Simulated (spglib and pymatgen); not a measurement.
# Ti$_{2}$Sb$_{2}$Pb$_{4}$O$_{13}$ structure problem

```
CELL_PARAMETERS angstrom
     -3.72642     3.74822     5.28000
      3.72642    -3.74822     5.28000
      3.72642     3.74822    -5.28000
ATOMIC_POSITIONS crystal
  Ti 0.62600 0.87720 0.25120
  Ti 0.62600 0.37480 0.74880
  Sb 0.62530 0.37500 0.25030
  Sb 0.12470 0.37500 0.74970
  Pb 0.12720 0.38180 0.25460
  Pb 0.12720 0.87260 0.74540
  Pb 0.12660 0.87330 0.25330
  Pb 0.62000 0.87330 0.74670
  O  0.55620 0.44220 0.50000
  O  0.94220 0.05620 0.50000
  O  0.55620 0.05620 0.11400
  O  0.94220 0.44220 0.88600
  O  0.94670 0.44670 0.50000
  O  0.56180 0.06180 0.50000
  O  0.00040 0.00040 0.00000
  O  0.30380 0.69560 0.99940
  O  0.69620 0.30440 0.00060
  O  0.30380 0.30440 0.60820
  O  0.69620 0.69560 0.39180
  O  0.69120 0.69120 0.00000
  O  0.30040 0.30040 0.00000
```

Task: Give the reciprocal lattice vectors (with 2π) and the volume of the Brillouin zone.

Result: rows in 1/Å:
```
0.0000  0.8382  0.5950
0.8431  0.0000  0.5950
0.8431  0.8382  0.0000
```

Zone volume 0.8409 Å⁻³.

Task: How many irreducible k-points remain of a Γ-centred 8×8×8 mesh, with time reversal?

Result: 95 of 512.

Coordinates from mp-1217219 of the Materials Project (computed, not measured). (spglib and pymatgen; tolerance 0.01 Å.)
